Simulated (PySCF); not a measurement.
Method: TPSSh-D3(BJ)/def2-TZVP // r2SCAN-D4/def2-SVP run with PySCF 2.14.0. Gas-phase values, no solvent. 

Reference species: [W(F)6] (neutral, multiplicity 1).

```
Quantity                                                        Result
------------------------------------------------------------  --------
mean distance from the central atom to its bonded neighbours   1.848 Å
coordination number                                                  6
charge on the central atom (Mulliken)                           1.73 e
LUMO                                                          -5.04 eV
```

Changed species: [W(F)(CH3)5] (5 of 6 F replaced by CH3; the reference has 0 of 6 F replaced by CH3).

Problem. What does the change do to the mean distance from the central atom to its bonded neighbours, coordination number, charge on the central atom (Mulliken) and LUMO?

Solution. the mean distance from the central atom to its bonded neighbours goes up by 0.265 Å, to 2.113 Å; the coordination number is nearly the same; the charge on the central atom (Mulliken) drops by 0.68 e, to 1.05 e; the LUMO increases by 2.22 eV, to -2.82 eV.
